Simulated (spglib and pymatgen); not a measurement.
NaLaS$_{2}$ in R-3m

Space group R-3m, hexagonal axes (No. 166); a = 4.2170 Å, b = 4.2170 Å, c = 19.8515 Å, α = 90.00°, β = 90.00°, γ = 120.00°

```tsv
atom	site	symmetry	x	y	z
Na	3b	-3m	0.0000	0.0000	0.5000
La	3a	-3m	0.0000	0.0000	0.0000
S	6c	3m	0.0000	0.0000	0.2544
```

Question: How many optical modes are there at Γ, of which symmetry, and which show in IR and Raman spectra?

Answer: Point group -3m, 4 atoms in the primitive cell, 12 modes. Γ = A1g + Eg + 3A2u + 3Eu. Acoustic: A2u + Eu. IR active: 2A2u + 2Eu. Raman active: A1g + Eg. Silent: none. (Labels as in phonopy's character tables, standard setting.)

Coordinates from mp-1220714 of the Materials Project (computed, not measured). Worked out with spglib and pymatgen to 0.01 Å.
